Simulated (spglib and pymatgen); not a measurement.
Space group P6₃ (No. 173); a = 8.7989 Å, b = 8.7989 Å, c = 5.5934 Å, α = 90.00°, β = 90.00°, γ = 120.00°

```csv
atom,site,symmetry,x,y,z
Nd,6c,1,0.3563,0.0804,0.2036
B,2a,3..,0.0000,0.0000,0.3689
W,2b,3..,0.3333,0.6667,0.2471
O,6c,1,0.1275,0.1755,0.3606
O,6c,1,0.2060,0.4663,0.0445
O,6c,1,0.1352,0.5198,0.4708
```

### Question
Which reflections appear in the electron diffraction pattern down [011]?

### Answer
one of each Friedel pair, out to 0.51 1/Å (kinematic intensities, thin crystal, no double diffraction; above 0.5 % of the strongest):

```json
[
 {"hkl": "100", "g (1/Å)": "0.131", "d (Å)": "7.620", "I (%)": "0.6"},
 {"hkl": "1 -1 1", "g (1/Å)": "0.222", "d (Å)": "4.509", "I (%)": "3.9"},
 {"hkl": "0 1 -1", "g (1/Å)": "0.222", "d (Å)": "4.509", "I (%)": "3.9"},
 {"hkl": "200", "g (1/Å)": "0.262", "d (Å)": "3.810", "I (%)": "21"},
 {"hkl": "2 -1 1", "g (1/Å)": "0.289", "d (Å)": "3.458", "I (%)": "100"},
 {"hkl": "1 1 -1", "g (1/Å)": "0.289", "d (Å)": "3.458", "I (%)": "100"},
 {"hkl": "3 -1 1", "g (1/Å)": "0.391", "d (Å)": "2.561", "I (%)": "16"},
 {"hkl": "2 1 -1", "g (1/Å)": "0.391", "d (Å)": "2.561", "I (%)": "16"},
 {"hkl": "300", "g (1/Å)": "0.394", "d (Å)": "2.540", "I (%)": "53"},
 {"hkl": "1 -2 2", "g (1/Å)": "0.424", "d (Å)": "2.360", "I (%)": "13"},
 {"hkl": "2 -2 2", "g (1/Å)": "0.444", "d (Å)": "2.255", "I (%)": "21"},
 {"hkl": "0 2 -2", "g (1/Å)": "0.444", "d (Å)": "2.255", "I (%)": "21"},
 {"hkl": "3 -2 2", "g (1/Å)": "0.498", "d (Å)": "2.006", "I (%)": "27"},
 {"hkl": "1 2 -2", "g (1/Å)": "0.498", "d (Å)": "2.006", "I (%)": "40"},
 {"hkl": "4 -1 1", "g (1/Å)": "0.506", "d (Å)": "1.977", "I (%)": "44"},
 {"hkl": "3 1 -1", "g (1/Å)": "0.506", "d (Å)": "1.977", "I (%)": "5.0"}
]
```

Structure: Materials Project mp-561272, relaxed with DFT. Analysis: spglib and pymatgen, 0.01 Å.
